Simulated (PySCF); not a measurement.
Gas-phase reaction: 4 AlCl₂NH₂ = 2 AlH + N₂ + 2 AlCl₃.NH₃ + Cl₂

Method: PySCF energies (xtb for GFN2) plus ideal-gas RRHO corrections (1 bar). † marks an energy on the PBE0/def2-TZVP geometry and frequencies; other levels use their own. MP2 freezes the core. All species are closed-shell singlets. B3LYP is the form with VWN-RPA correlation. Adducts (AlCl₃.NH₃) have no counterpoise correction, and HF, PBE, BLYP, B3LYP and PBE0 lack dispersion. AlCl₂NH₂: computed as isolated molecules; such fragments, hydroxides, amides, oligomers or adducts are transient or little studied in the gas. MP2 isn't extrapolated to the basis-set limit; its ΔH°(298 K) is 861.3 kJ in def2-SVP and 929.9 kJ in def2-TZVPP. The harmonic model lacks anharmonicity and excited electronic states, which grow with temperature; levels with a mode under 35 cm⁻¹ are left out. Soft modes under 120 cm⁻¹ make the harmonic entropy rough for AlCl₃.NH₃.

ΔH° and ΔS° at 298 K: B3LYP/def2-TZVP† 869 kJ, 243 J/K; GFN2-xTB 1230 kJ, 248 J/K; HF/def2-TZVP† 840 kJ, 243 J/K; MP2/def2-TZVPP† 930 kJ, 243 J/K; PBE/def2-SVP 840 kJ, 235 J/K; ωB97X-V/def2-TZVP† 894 kJ, 243 J/K.

With the heat capacities included, give log10 K (1 bar) at 500, 800, 1000, 1800, 2500 K from B3LYP/def2-TZVP†, GFN2-xTB, HF/def2-TZVP†, MP2/def2-TZVPP†, PBE/def2-SVP, ωB97X-V/def2-TZVP†.


```tsv
T (K)	B3LYP/def2-TZVP†	GFN2-xTB	HF/def2-TZVP†	MP2/def2-TZVPP†	PBE/def2-SVP	ωB97X-V/def2-TZVP†
500	-78.1	-115.5	-75.1	-84.5	-75.5	-80.8
800	-44.2	-67.4	-42.3	-48.2	-42.7	-45.9
1000	-33.0	-51.4	-31.5	-36.2	-31.9	-34.3
1800	-13.1	-23.1	-12.3	-14.9	-12.6	-13.8
2500	-6.2	-13.3	-5.6	-7.5	-6.0	-6.8
```
